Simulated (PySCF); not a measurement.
Gas-phase reaction: 3 BCl2NH2 ⇌ B3N3Cl3H3 + 3 HCl

Method: PySCF energies plus ideal-gas RRHO corrections (1 bar). † marks an energy on the PBE0/def2-TZVP geometry and frequencies; other levels use their own. MP2 and CCSD(T) freeze the core. All species are closed-shell singlets. B3LYP is the form with VWN-RPA correlation. BCl2NH2: computed as isolated molecules; such fragments, hydroxides, amides, oligomers or adducts are transient or little studied in the gas. MP2 isn't extrapolated to the basis-set limit; its ΔH°(298 K) is -40.8 kJ in def2-SVP and -38.2 kJ in def2-TZVPP. CCSD(T) isn't extrapolated to the basis-set limit. The harmonic model lacks anharmonicity and excited electronic states, which grow with temperature; levels with a mode under 35 cm⁻¹ are left out. Internal rotation in BCl2NH2 is treated as a harmonic vibration of one conformer, which makes the entropy rough. Soft modes under 120 cm⁻¹ make the harmonic entropy rough for B3N3Cl3H3.

| level | ΔE electronic, kJ | ΔH°(298 K), kJ | ΔS°(298 K), J/K | ΔG°(1000 K), kJ |
|---|---|---|---|---|
| B3LYP/def2-TZVP† | -8 | -30 | 60 | -93 |
| BLYP/def2-TZVP† | -2 | -24 | 60 | -86 |
| CCSD(T)/def2-SVP† | -28 | -50 | 60 | -112 |
| M06-2X/def2-TZVP† | -15 | -37 | 60 | -99 |
| MP2/def2-SVP† | -19 | -41 | 60 | -103 |
| PBE/def2-SVP | 7 | -13 | 58 | -72 |
| PBE/def2-TZVP† | 7 | -15 | 60 | -77 |
| r2SCAN/def2-TZVP† | 0 | -22 | 60 | -84 |
| LDA/def2-TZVP† | -3 | -25 | 60 | -87 |
| ωB97M-V/def2-TZVP† | -11 | -33 | 60 | -95 |
| ωB97X-V/def2-TZVP† | -10 | -31 | 60 | -94 |
ΔH° is lowest at CCSD(T)/def2-SVP† and highest at PBE/def2-SVP. No reference value is set beside these.
